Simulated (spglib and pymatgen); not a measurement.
**Tm(Ni2As)2 in P4₂/mnm**

Space group P4₂/mnm (No. 136); a = 7.164 Å, b = 7.164 Å, c = 3.719 Å, α = 90.00°, β = 90.00°, γ = 90.00°

```json
[
 {"atom": "Tm", "site": "2b", "symmetry": "m.mm", "x": "0.0000", "y": "0.0000", "z": "0.5000"},
 {"atom": "Ni", "site": "8i", "symmetry": "m..", "x": "0.0875", "y": "0.3453", "z": "0.0000"},
 {"atom": "As", "site": "4g", "symmetry": "m.2m", "x": "0.2818", "y": "0.2818", "z": "0.5000"}
]
```

Task: What layers does a cut along (100) meet, and what is the surface unit cell?

Result: Surface mesh 3.719 Å × 7.164 Å, angle 90.0°, area 26.64 Å². The stacking repeats (up to a lateral shift) every 7.164 Å. Layers (atoms within 0.1 Å grouped), per mesh:

| layer | height (Å) | atoms | gap to next (Å) |
|---|---|---|---|
| 1 | 0.00 | Tm | 0.63 |
| 2 | 0.63 | Ni | 0.48 |
| 3 | 1.11 | Ni | 0.45 |
| 4 | 1.56 | As | 0.46 |
| 5 | 2.02 | As | 0.45 |
| 6 | 2.47 | Ni | 0.48 |
| 7 | 2.96 | Ni | 0.63 |
| 8 | 3.58 | Tm | 0.63 |
| 9 | 4.21 | Ni | 0.48 |
| 10 | 4.69 | Ni | 0.45 |
| 11 | 5.14 | As | 0.46 |
| 12 | 5.60 | As | 0.45 |
| 13 | 6.06 | Ni | 0.48 |
| 14 | 6.54 | Ni | 0.63 |

Coordinates from mp-1104519 of the Materials Project (computed, not measured). By spglib and pymatgen, symprec 0.01 Å.
